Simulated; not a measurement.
Habitual settings against a tight run: NiS2 (P1, 6 atoms in the cell)

Self-consistent single point.

```yaml
crystal:
  lattice:
    - [3.76092, 0.00000, 0.00000]
    - [0.00000, 5.35066, 0.00000]
    - [-2.77059, 0.00000, 4.68861]
  atoms:
    - { symbol: Ni, position: [0.50060, 0.99392, 0.50075] }
    - { symbol: Ni, position: [0.51768, 0.50156, 0.99871] }
    - { symbol: S, position: [0.32183, 0.11457, 0.82755] }
    - { symbol: S, position: [0.66100, 0.88669, 0.16889] }
    - { symbol: S, position: [0.65010, 0.61482, 0.67811] }
    - { symbol: S, position: [0.34879, 0.38844, 0.32600] }
```

Level of theory: LDA (PW92), PAW files made with PBE (plane waves).

Base settings: basis.ecutwfc = 30.9 Ry; kpoints.mp_grid.grid = 8 5 6; hamiltonian.xc = lda; hamiltonian.pseudopotentials = {kind: paw} (the program's default PAW files); scf.occupations.method = gaussian; scf.occupations.width = 0.0037 Ry.

Tight run (finer mesh or higher cutoff; not a proven limit): basis.ecutwfc: 30.9 Ry → 43.4 Ry; kpoints.mp_grid.grid: 8 5 6 → 11 7 9; scf.convergence.dr2_threshold: default (1e-07 eV) → 1e-09 eV. It gave Fermi level (on the code's own zero) 10.03 eV; pressure -5.37 GPa; largest force (vector length) 1.064 eV/Å.

Quick runs, as changes from the base:
- A: the base itself
- B: basis.ecutwfc: 30.9 Ry → 18.4 Ry; kpoints.mp_grid.grid: 8 5 6 → 3 3 3; scf.occupations.method: gaussian → fermi_dirac; scf.occupations.width: 0.0037 Ry → 0.0147 Ry
- C: basis.ecutwfc: 30.9 Ry → 21.7 Ry; kpoints.mp_grid.grid: 8 5 6 → 4 4 4
- D: basis.ecutwfc: 30.9 Ry → 15.4 Ry; kpoints.mp_grid.grid: 8 5 6 → 8 8 8; scf.occupations.method: gaussian → fermi_dirac; scf.occupations.width: 0.0037 Ry → 0.01 Ry
- E: kpoints.mp_grid.grid: 8 5 6 → 4 4 4

Energies are extrapolated to zero smearing width, which holds to low order in the width alone.

The count of work is k-points × plane waves × bands × iterations; it is no time. 

Pressures in the table are the program's without its Pulay estimate, at a fixed set of plane waves; the tight run's value above holds the estimate.

The starting cell comes from a database of computed structures (which also holds hypothetical and non-ambient phases and stackings), without a prior relaxation at this level. Its atoms were displaced at random from the sites of space group no. 14. Spin polarisation is off, so a magnetic state, if there is one, cannot be reached. In the base run, with a pressure of about -5 GPa the cell is away from its equilibrium volume at this level. In the base run, forces exceed 1 eV/Å.

```csv
run,energy less tight (meV/atom),pressure less tight (GPa),largest miss in a force vector (eV/Å),count of work / tight
A,2.4,-0.03,0.009,0.18
B,990.6,-59.47,0.217,0.0085
C,172.5,-14.06,0.083,0.030
D,4183.4,-202.19,0.403,0.12
E,0.3,-0.16,0.033,0.050
```

Among the runs at the tight run's level, the energy misses run from 0.3 to 4183.4 meV/atom.

Left out of this page: 1 run of the series unsound by tests on forces, stress, charge or solver warnings.

Keys are those of the program.
